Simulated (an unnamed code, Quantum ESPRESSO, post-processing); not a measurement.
# Screening and band shifts of Hf2NO2 MXene, 1 layer, part 2 of 2

Aim: how Hf2NO2 MXene, 1 layer screens a field along its normal, and what the field does to its bands.

Quantum ESPRESSO 7.5; plane-wave DFT, RPBE, GBRV ultrasoft pseudopotentials made under PBE; geometry and cross-check by the unnamed code with PAW datasets.

So far. Step 13 (Bands along a path: field 0.4 V/Å): Upper empty bands that drop with the field can be states of the vacuum, held by the sawtooth; they depend on the cell's width. Step 14 (Density by pp.x): The density integrates to 41.000 electrons, as the 41 of the input ask.

## 16. Charge moved by a field of 0.2 V/Å

Numbers from this step:

| Quantity | Value |
| --- | --- |
| largest charge moved across a plane | 0.001107 e/Å² |
| dipole step | -1.122 eV |

The planar mean oscillates, so the rows of the table below give means over windows of 0.5 Å about each position, cut where the curve ends. Its maxima inside the range that stand out by 2 % of the span (Å: e/Å³): 8.03: 7.1e-4, 8.83: 4.3e-4, 10.44: 1.7e-4, 12.50: 1.6e-5, 13.42: -3.3e-4. Its minima: 8.60: 3.2e-4, 9.52: -1.7e-5, 11.59: -1.7e-4, 13.19: -4.2e-4, 13.99: -7.2e-4.

The planar mean by z; means over each step:

z (Å), planar mean (e/Å³) and a bar from the least value:
```
      3.0    0.00000 ###############
      3.5    0.00000 ###############
      4.0    0.00000 ###############
      4.5    0.00000 ###############
      5.0    0.00000 ###############
      5.5    0.00001 ###############
      6.0    0.00002 ###############
      6.5    0.00006 ################
      7.0    0.00016 ###################
      7.5    0.00040 ########################
      8.0    0.00066 ##############################
      8.5    0.00041 ########################
      9.0    0.00030 ######################
      9.5    0.00000 ###############
     10.0    0.00004 ################
     10.5    0.00013 ##################
     11.0    0.00000 ###############
     11.5   -0.00013 ############
     12.0   -0.00005 ##############
     12.5    0.00000 ###############
     13.0   -0.00029 #########
     13.5   -0.00041 ######
     14.0   -0.00067 
     14.5   -0.00041 ######
     15.0   -0.00016 ###########
     15.5   -0.00006 ##############
     16.0   -0.00002 ###############
     16.5   -0.00001 ###############
     17.0    0.00000 ###############
     17.5    0.00000 ###############
     18.0    0.00000 ###############
     18.5    0.00000 ###############
```

Running integral, electrons below z against z:

| z (Å) | running integral, electrons below z (e/Å²) |
| --- | --- |
| 3.5 | 4.6e-8 |
| 4.0 | 1.2e-7 |
| 4.5 | 3.3e-7 |
| 5.0 | 9.6e-7 |
| 5.5 | 2.9e-6 |
| 6.0 | 8.9e-6 |
| 6.5 | 2.8e-5 |
| 7.0 | 8.3e-5 |
| 7.5 | 2.3e-4 |
| 8.0 | 5.3e-4 |
| 8.5 | 8.0e-4 |
| 9.0 | 9.8e-4 |
| 9.5 | 0.00102 |
| 10.0 | 0.00102 |
| 10.5 | 0.00108 |
| 11.0 | 0.00111 |
| 11.5 | 0.00107 |
| 12.0 | 0.00101 |
| 12.5 | 0.00102 |
| 13.0 | 9.5e-4 |
| 13.5 | 7.6e-4 |
| 14.0 | 4.5e-4 |
| 14.5 | 1.8e-4 |
| 15.0 | 6.3e-5 |
| 15.5 | 2.0e-5 |
| 16.0 | 5.9e-6 |
| 16.5 | 1.8e-6 |
| 17.0 | 5.3e-7 |
| 17.5 | 1.7e-7 |
| 18.0 | 5.2e-8 |

## 17. Polarisability from the dipole between 0 and 0.1 V/A

Read from the output:

- change of slope in the vacuum: 0.10000 eV/Å
- polarisability a cell: 4.041 Å³
- sheet polarisability 4πα/A: 5.622 Å

Table of change of the potential energy, second field less first by z:

| z (Å) | change of the potential energy, second field less first (eV) |
| --- | --- |
| 0 | -0.409 |
| 1 | -0.719 |
| 2 | -0.619 |
| 3 | -0.519 |
| 4 | -0.419 |
| 5 | -0.319 |
| 6 | -0.219 |
| 7 | -0.122 |
| 8 | -0.0427 |
| 9 | -0.0113 |
| 10 | -0.00314 |
| 11 | 3.5e-6 |
| 12 | 0.00335 |
| 13 | 0.0121 |
| 14 | 0.0429 |
| 15 | 0.122 |
| 16 | 0.219 |
| 17 | 0.319 |
| 18 | 0.419 |
| 19 | 0.519 |
| 20 | 0.619 |
| 21 | 0.719 |

## 18. Dipole against field

Dipole along the normal, dipole moment against applied field:

| applied field (V/Å) | dipole along the normal, dipole moment (e·Å) |
| --- | --- |
| 0.000 | -2.1e-5 |
| 0.100 | 0.0280 |
| 0.200 | 0.0560 |
| 0.400 | 0.112 |

## 19. Cross-check with the unnamed code: field 0.1 V/Å

As a check, the same structure is run in the unnamed code.

Level of this step: plane-wave DFT, PBE, unnamed-code PAW (unnamed code).

Contents of input.yaml:

```yaml
crystal:
  lattice:
    - [3.2296341965, 0.0, 0.0]
    - [-1.6148170982, 2.7969452591, 0.0]
    - [0.0, 0.0, 22.0246026414]
  atoms:
    - { symbol: O, position: [0.3333333333, 0.6666666667, 0.3945727224] }
    - { symbol: Hf, position: [0.6666666667, 0.3333333333, 0.4392477806] }
    - { symbol: "N", position: [0.0, 0.0, 0.5000000005] }
    - { symbol: Hf, position: [0.3333333333, 0.6666666667, 0.5607522035] }
    - { symbol: O, position: [0.6666666667, 0.3333333333, 0.6054272929] }
kpoints:
  mp_grid: { grid: [12, 12, 1] }
hamiltonian:
  xc: pbe
scf:
  occupations: { method: fermi_dirac, width: 0.054 }
  convergence: { dr2_threshold: 1.0e-09 }
efield:
  axis: 3
  dipole_correction: true
  ramp_position: 0.97
  ramp_width: 0.04
  amplitude: 0.1
output:
  write_potential: true
  write_density: true
  volumetric_format: npy
```

Run with:

```console
> dft run input.yaml --threads 4 --pin off --max-ram 8192MiB --backend cpu --events-out ev --progress --plain --runs-dir out
```

Elapsed: 6.1 s, on 4 threads of Arm Neoverse V2, shared host; peak memory 0.56 GiB; 23 s of CPU time.

Numbers from this step:

| Item | Value |
| --- | --- |
| free energy | -32969.2611 eV |
| energy at zero smearing | -32969.2503 eV |
| smearing term TS | 0.02158 eV |
| Fermi energy | 2.621 eV |
| dipole along the normal | 0.02799 e·Å |

At 0.1 V/Å the unnamed code's dipole is 0.0280 e Å against 0.0280 from pw.x, under another functional.

## 20. Cross-check with the unnamed code: field -0.1 V/Å

input.yaml, as its differences from the input of step 19:

```diff
@@ -23,3 +23,3 @@
   ramp_width: 0.04
-  amplitude: 0.1
+  amplitude: -0.1
 output:
```

Wall time 5.9 s (4 threads); peak memory 0.56 GiB; 22 s of CPU time.

Read from the output:

- Fermi energy: 2.588 eV
- dipole along the normal: -0.02798 e·Å

## 21. Dipole against field, the unnamed code

Dipole along the normal, dipole moment against applied field:

| applied field (V/Å) | dipole along the normal, dipole moment (e·Å) |
| --- | --- |
| -0.1000 | -0.0280 |
| 0.0000 | -1.2e-6 |
| 0.1000 | 0.0280 |

## 22. Self-consistent run, with mixing_mode = local-TF, mixing_beta = 0.7, electron_maxstep = 100 and nosym = True

How much does a setting matter? One run is repeated with a change.

Level of this step: plane-wave DFT, RPBE, GBRV ultrasoft pseudopotentials made under PBE (Quantum ESPRESSO 7.5). input_dft overrides the functional of the files.

Contents of f1.w0.in:

```
&control
  prefix = 'f1.w0'
  outdir = './out'
  pseudo_dir = './pseudo'
  calculation = 'scf'
  tprnfor = .true.
  tefield = .true.
  dipfield = .true.
/
&system
  ibrav = 0
  nat = 5
  ntyp = 3
  ecutwfc = 40
  ecutrho = 200
  input_dft = 'rpbe'
  occupations = 'smearing'
  smearing = 'fd'
  degauss = 0.004
  edir = 3
  emaxpos = 0.97
  eopreg = 0.04
  eamp = 0.00194469
  nosym = .true.
/
&electrons
  conv_thr = 1e-09
  mixing_beta = 0.7
  electron_maxstep = 100
  mixing_mode = 'local-TF'
/
ATOMIC_SPECIES
  O   15.9990  o_pbe_v1.2.uspp.F.UPF
  Hf  178.4900  hf_pbe_v1.uspp.F.UPF
  N   14.0070  n_pbe_v1.2.uspp.F.UPF
CELL_PARAMETERS angstrom
  3.22963419646884 0.00000000000000 0.00000000000000
  -1.61481709823442 2.79694525907296 -0.00000000000000
  0.00000000000000 0.00000000000000 22.02460264140000
ATOMIC_POSITIONS crystal
  O   0.333333333333 0.666666666667 0.394572722355
  Hf  0.666666666667 0.333333333333 0.439247780641
  N   0.000000000000 -0.000000000000 0.500000000532
  Hf  0.333333333333 0.666666666667 0.560752203541
  O   0.666666666667 0.333333333333 0.605427292930
K_POINTS automatic
  12 12 1 0 0 0
```

Run with:

```console
> OMP_NUM_THREADS=1 mpirun -n 4 pw.x -nk 4 -in f1.w0.in > f1.w0.out
```

Beside the run it was changed from:

| quantity | this run | unchanged run | difference |
| --- | --- | --- | --- |
| dipole along the normal (e·Å) | 0.02800 | 0.02804 | -4.2e-5 |
| free energy (eV) | -5490.761 | -5490.761 | -1.4e-7 |
| SCF iterations | 18 | 9 |  |

The free energy moves by -2.7e-05 meV an atom.

This run starts from superposed atoms, the unchanged one from a saved density, so their iteration counts don't compare.

The physical values in this table move by up to 0.15 %.

## 23. Self-consistent run, with no degauss

One more run, with a changed input.

Contents of f1.bad.in:

```
&control
  prefix = 'f1.bad'
  outdir = './out'
  pseudo_dir = './pseudo'
  calculation = 'scf'
  tprnfor = .true.
  tefield = .true.
  dipfield = .true.
/
&system
  ibrav = 0
  nat = 5
  ntyp = 3
  ecutwfc = 40
  ecutrho = 200
  input_dft = 'rpbe'
  occupations = 'smearing'
  smearing = 'fd'
  edir = 3
  emaxpos = 0.97
  eopreg = 0.04
  eamp = 0.00194469
/
&electrons
  conv_thr = 1e-09
  mixing_beta = 0.4
  electron_maxstep = 100
  mixing_mode = 'plain'
/
ATOMIC_SPECIES
  O   15.9990  o_pbe_v1.2.uspp.F.UPF
  Hf  178.4900  hf_pbe_v1.uspp.F.UPF
  N   14.0070  n_pbe_v1.2.uspp.F.UPF
CELL_PARAMETERS angstrom
  3.22963419646884 0.00000000000000 0.00000000000000
  -1.61481709823442 2.79694525907296 -0.00000000000000
  0.00000000000000 0.00000000000000 22.02460264140000
ATOMIC_POSITIONS crystal
  O   0.333333333333 0.666666666667 0.394572722355
  Hf  0.666666666667 0.333333333333 0.439247780641
  N   0.000000000000 -0.000000000000 0.500000000532
  Hf  0.333333333333 0.666666666667 0.560752203541
  O   0.666666666667 0.333333333333 0.605427292930
K_POINTS automatic
  12 12 1 0 0 0
```

Run with:

```console
> OMP_NUM_THREADS=1 mpirun -n 4 pw.x -nk 4 -in f1.bad.in > f1.bad.out
```

The run ended with an error.

The program's message: “Error in routine  set_occupations (1): smearing requires a value for gaussian broadening (degauss)”

The change that led to it: system.degauss left out.

The message: “set_occupations (1): smearing requires a value for gaussian broadening (degauss)”. Smearing needs a width: set degauss, in Ry.

## 24. By hand

α = Δp/E = (0.02804 − (-0.00002)) e Å / 0.1 V/Å = 0.2806 e Å²/V; times e/(4πε₀) = 14.40 V Å this is 4.041 Å³. With A = 9.033 Å², 4πα/A = 5.622 Å.

## 25. Summary of results

| Property | Result |
| --- | --- |
| polarisability along the normal, a cell | 4.04 Å³ |
| sheet polarisability 4πα/A | 5.62 Å |
| dipole without a field | 0 e·Å |

What this shows: The sheet answers a field with a polarisability of 4.04 Å³ a cell, or 4πα/A = 5.62 Å (RPBE, GBRV ultrasoft (made under PBE)). In pw.x the dipole follows the field linearly over the range tried. A perfect conductor 5.62 Å thick would screen alike; the outer atoms lie 4.64 Å apart. At 0.1 V/Å the sheet takes 0.562 eV off the potential drop. Quantum ESPRESSO and the unnamed code give 4.041 and 4.030 Å³ for the polarisability (pw.x from 0 and 0.1 V/Å, the unnamed code from ±0.1 V/Å, under PBE), which agree. The ions stay at their zero-field places, so this is the electrons' response alone. Without a field the sheet has no gap. Spin-orbit coupling is left out; depending on the atoms that carry the levels of interest, it can split and shift them by tenths of an eV to an eV or more. The runs have no spin polarisation although the electron count is odd.

[Logs are printed without paths, hosts, clocks, repeated set-up lines and the standing remarks that a program may print on its own settings, such as how far it seeks lower states.]

[Hosts, paths, dates, database ids (printed as entryN), source tags and the programs' standing remarks are cut or masked in the printed files.]

[Maps of the electrostatic potential energy from the unnamed code leave out the sawtooth potential of an applied field or a dipole correction, so their vacuum need not be flat; planar profiles and work functions include it.]
